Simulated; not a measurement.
Input (B3LYP-D3(BJ)/def2-TZVP):

Input for the program:
```yaml
crystal:
  periodic: [false, false, false]
  atoms:
    - {symbol: Al, position_ang: [0.54072761, 0.09743266, 0.14767251]}
    - {symbol: H, position_ang: [-0.04005952, -1.37464854, -0.00612012]}
    - {symbol: H, position_ang: [-0.47636972, 1.21474909, -0.19430073]}
basis:
  gaussian:
    orbitals: def2-TZVP
hamiltonian:
  xc: b3lyp
  dispersion: d3bj
total_charge: -1
relax: {f_tol: 0.002, max_steps: 150}
```

Output:

```
Functional definition: B3LYP
integrals: 0.01 GiB planned
347 factors; their error is unknown
mean field: 0.09 GiB planned
mean field evaluation 1: about -6628.7333 eV, gradient 8.7e0 eV
mean field evaluation 2: about -6628.9491 eV, gradient 4.2e0 eV
mean field evaluation 4: about -6628.9817 eV, gradient 6.7e-2 eV
mean field evaluation 8: about -6628.9898 eV, gradient 6.5e-4 eV
mean field -6628.98979375 eV, -243.6108816295 hartree, gradient 2.2e-5 eV, S^2 0.000000; 0 other end points of the search recorded, 0 dependent functions left out
the calculation of the forces begins
reference -6628.98998263 eV, -243.6108885710 hartree; 8, 8 occupied and 41, 41 virtual orbitals, 347 factors
relax step   1: F+E_penalty+E_count = -6629.03095077 eV  Δ(F+E_penalty+E_count) = +0.000e0 eV  max|allowed force component| = 2.458e0 eV/Å  Δτ_max = 0.0000 Å  (23 SCF iters, accepted)
these checks for a lower state are left out or cut short: starts, cluster_reference, orbital_swaps, neighbouring_geometries, increment
integrals: 0.01 GiB planned
347 factors; their error is unknown
mean field: 0.09 GiB planned
mean field evaluation 16: about -6629.3485 eV, gradient 1.2e-1 eV
mean field -6629.34868555 eV, -243.6240706601 hartree, gradient 2.5e-5 eV, S^2 0.000000; 0 other end points of the search recorded, 0 dependent functions left out
the calculation of the forces begins
reference -6629.34887623 eV, -243.6240776675 hartree; 8, 8 occupied and 41, 41 virtual orbitals, 347 factors
relax step   2: F+E_penalty+E_count = -6629.39073414 eV  Δ(F+E_penalty+E_count) = -3.598e-1 eV  max|allowed force component| = 3.303e-1 eV/Å  Δτ_max = 0.1987 Å  (25 SCF iters, accepted)
these checks for a lower state are left out or cut short: starts, cluster_reference, orbital_swaps, neighbouring_geometries, increment
integrals: 0.01 GiB planned
347 factors; their error is unknown
mean field: 0.09 GiB planned
mean field -6629.35656742 eV, -243.6243603133 hartree, gradient 2.1e-5 eV, S^2 0.000000; 0 other end points of the search recorded, 0 dependent functions left out
the calculation of the forces begins
reference -6629.35675978 eV, -243.6243673827 hartree; 8, 8 occupied and 41, 41 virtual orbitals, 347 factors
relax step   3: F+E_penalty+E_count = -6629.39890577 eV  Δ(F+E_penalty+E_count) = -8.172e-3 eV  max|allowed force component| = 3.533e-2 eV/Å  Δτ_max = 0.0281 Å  (25 SCF iters, accepted)
these checks for a lower state are left out or cut short: starts, cluster_reference, orbital_swaps, neighbouring_geometries, increment
integrals: 0.01 GiB planned
347 factors; their error is unknown
mean field: 0.09 GiB planned
mean field evaluation 32: about -6629.3566 eV, gradient 9.3e-5 eV
mean field -6629.35661439 eV, -243.6243620396 hartree, gradient 9.9e-6 eV, S^2 0.000000; 0 other end points of the search recorded, 0 dependent functions left out
the calculation of the forces begins
reference -6629.35680645 eV, -243.6243690976 hartree; 8, 8 occupied and 41, 41 virtual orbitals, 347 factors
relax step   4: F+E_penalty+E_count = -6629.39899979 eV  Δ(F+E_penalty+E_count) = -9.402e-5 eV  max|allowed force component| = 1.291e-2 eV/Å  Δτ_max = 0.0056 Å  (21 SCF iters, accepted)
these checks for a lower state are left out or cut short: starts, cluster_reference, orbital_swaps, neighbouring_geometries, increment
integrals: 0.01 GiB planned
347 factors; their error is unknown
mean field: 0.09 GiB planned
mean field -6629.35665741 eV, -243.6243636204 hartree, gradient 2.2e-5 eV, S^2 0.000000; 0 other end points of the search recorded, 0 dependent functions left out
the calculation of the forces begins
reference -6629.35684963 eV, -243.6243706845 hartree; 8, 8 occupied and 41, 41 virtual orbitals, 347 factors
relax step   5: F+E_penalty+E_count = -6629.39902892 eV  Δ(F+E_penalty+E_count) = -2.913e-5 eV  max|allowed force component| = 1.831e-3 eV/Å  Δτ_max = 0.0026 Å  (19 SCF iters, accepted)
integrals: 0.01 GiB planned
347 factors; their error is unknown
mean field: 0.09 GiB planned
mean field -6629.35665741 eV, -243.6243636204 hartree, gradient 2.2e-5 eV, S^2 0.000000; 1 other end points of the search recorded, 0 dependent functions left out
the calculation of the forces begins
reference -6629.35684963 eV, -243.6243706845 hartree; 8, 8 occupied and 41, 41 virtual orbitals, 347 factors
Total energy: -6629.39922115 eV, -243.6259278090 hartree
Atom 0 at     0.742797     0.124188     0.210723 Å, force     0.001831     0.000155     0.000573 eV/Å
Atom 1 at    -0.148106    -1.305338    -0.041477 Å, force    -0.000885     0.000289    -0.000284 eV/Å
Atom 2 at    -0.570392     1.118683    -0.221994 Å, force    -0.000946    -0.000444    -0.000289 eV/Å
Dipole moment:    -0.033857    -0.006660    -0.010521 e Å
```
